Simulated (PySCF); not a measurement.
Computed IR spectrum (relative IR intensity) of a molecule C2H5NO2Si. Coordinates come from a PBE-D3(BJ)/def2-SVP optimisation. The values are those of a single conformer. Method: PBE-D3(BJ)/def2-SVP (PySCF). Frequencies are harmonic and unscaled.

Lines under 2 % of the strongest are left out, and lines within 2 cm⁻¹ are merged.

```csv
ν (cm⁻¹),relative intensity
189,4.4
292,27
340,58
495,16
665,4.8
739,45
779,22
822,16
837,13
889,89
910,83
945,26
1029,11
1039,100
1257,2.7
1399,4.5
2232,66
2944,21
2983,7.8
3053,9.3
3757,39
```

Task: Which structure fits?
A) N[SiH]1OC=CO1
B) N#CO[SiH2]CO
C) CO[SiH2]OC#N
D) O[Si@@H]1C=NCO1

Result: D, O[Si@@H]1C=NCO1
